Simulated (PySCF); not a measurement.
Gas-phase reaction: 2 AlCl₂OH + 2 AlH₂Cl ⇌ 2 AlCl₃.H₂O + H₂ + 2 Al

Method: PySCF energies plus ideal-gas RRHO corrections (1 bar). † marks an energy on the PBE0/def2-TZVP geometry and frequencies. CCSD(T) freezes the core. Open shells (unrestricted): Al (multiplicity 2); the rest are closed-shell singlets. Spin-orbit splitting is ignored; it lowers the true energy and changes the entropy of Al. Adducts (AlCl₃.H₂O) have no counterpoise correction, and HF, PBE, BLYP, B3LYP and PBE0 lack dispersion. AlCl₂OH, AlH₂Cl, AlCl₃.H₂O: computed as isolated molecules; such fragments, hydroxides, amides, oligomers or adducts are transient or little studied in the gas. CCSD(T) isn't extrapolated to the basis-set limit.

BLYP/def2-TZVP† gives ΔH°(298 K) = 489 kJ.

### Question
What do HF/def2-TZVP†, M06-2X/def2-TZVP†, CCSD(T)/def2-TZVPP† give?

### Answer
HF/def2-TZVP†: 423 kJ; M06-2X/def2-TZVP†: 458 kJ; CCSD(T)/def2-TZVPP†: 457 kJ. For scale, ΔH°(298 K) is 489 kJ at this level, 478 kJ at ωB97M-V/def2-TZVP†, and runs from 390 to 1237 kJ over the 20 levels computed.
